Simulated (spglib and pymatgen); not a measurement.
```
EuB4Ru
1.0
    6.03892     0.00000     0.00000
    0.00000    11.69107     0.00000
    0.00000     0.00000     3.58906
Eu B Ru
4 16 4
Direct
  0.62789   0.34964   0.00000
  0.37211   0.65036   0.00000
  0.12789   0.15036   0.00000
  0.87211   0.84964   0.00000
  0.78450   0.18423   0.50000
  0.21550   0.81577   0.50000
  0.28450   0.31577   0.50000
  0.71550   0.68423   0.50000
  0.86204   0.03130   0.50000
  0.13796   0.96870   0.50000
  0.36204   0.46870   0.50000
  0.63796   0.53130   0.50000
  0.88856   0.45380   0.50000
  0.11144   0.54620   0.50000
  0.38856   0.04620   0.50000
  0.61144   0.95380   0.50000
  0.97600   0.30956   0.50000
  0.02400   0.69044   0.50000
  0.47600   0.19044   0.50000
  0.52400   0.80956   0.50000
  0.63536   0.08881   0.00000
  0.36464   0.91119   0.00000
  0.13536   0.41119   0.00000
  0.86464   0.58881   0.00000
```

Question: Find the space group, the conventional cell and the occupied Wyckoff positions.

Answer: Orthorhombic, point group mmm, Pearson symbol oP24; the primitive cell holds 24 atoms. Sites, in one of the equivalent choices of origin:

Space group Pbam (No. 55); a = 6.0389 Å, b = 11.6911 Å, c = 3.5891 Å, α = 90.00°, β = 90.00°, γ = 90.00°

```
atom  site  symmetry       x       y       z
----  ----  --------  ------  ------  ------
Eu      4g       ..m  0.1279  0.1504  0.0000
B       4h       ..m  0.2845  0.3158  0.5000
B       4h       ..m  0.3620  0.4687  0.5000
B       4h       ..m  0.3886  0.0462  0.5000
B       4h       ..m  0.4760  0.1904  0.5000
Ru      4g       ..m  0.1354  0.4112  0.0000
```

The structure is the DFT-relaxed one (GGA, GGA+U or r2SCAN) of Materials Project entry mp-1191457. By spglib and pymatgen, symprec 0.01 Å.
